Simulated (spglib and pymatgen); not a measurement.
## Gd₂InSbO₇: a form to analyse

The cell below is in an arbitrary setting: basis, origin, orientation and order of atoms are not standard.

```
Gd2InSbO7
1.0
    2.09449    -6.54237     2.83072
    9.21700    -4.69711     1.79761
    2.60242     6.22312     2.91729
Gd In O Sb
4 2 14 2
Direct
  0.36286   0.58056   0.21632
  0.86286   0.58056   0.71632
  0.36286   0.58056   0.71632
  0.86286   0.08056   0.21632
  0.36286   0.08056   0.21632
  0.36286   0.08056   0.71632
  0.91266   0.43096   0.44042
  0.81306   0.98076   0.49222
  0.91266   0.18036   0.54202
  0.36286   0.97686   0.46632
  0.36286   0.45926   0.96632
  0.91266   0.18036   0.94042
  0.91266   0.43096   0.04202
  0.81306   0.98076   0.89062
  0.36286   0.18426   0.96632
  0.81306   0.73016   0.39062
  0.36286   0.76516   0.96632
  0.81306   0.73016   0.99222
  0.36286   0.39596   0.46632
  0.36286   0.70186   0.46632
  0.86286   0.08056   0.71632
  0.86286   0.58056   0.21632
```

Q: Reduce this cell to its standard setting and name the space group.

A: Orthorhombic, point group mmm, Pearson symbol oI44; the primitive cell holds 22 atoms. Sites, in one of the equivalent choices of origin:

Space group Imma (No. 74); a = 7.349 Å, b = 7.520 Å, c = 10.500 Å, α = β = γ = 90.00°

```
atom  site  symmetry       x       y       z
----  ----  --------  ------  ------  ------
Gd      4c     .2/m.  0.2500  0.2500  0.2500
Gd      4a     2/m..  0.0000  0.0000  0.0000
In      4d     .2/m.  0.2500  0.2500  0.7500
Sb      4b     2/m..  0.0000  0.0000  0.5000
O       4e       mm2  0.0000  0.7500  0.1463
O       4e       mm2  0.0000  0.2500  0.4346
O      16j         1  0.1992  0.0249  0.6247
O       4e       mm2  0.0000  0.2500  0.1287
```

Coordinates from mp-1225008 of the Materials Project (computed, not measured). Worked out with spglib and pymatgen to 0.01 Å.
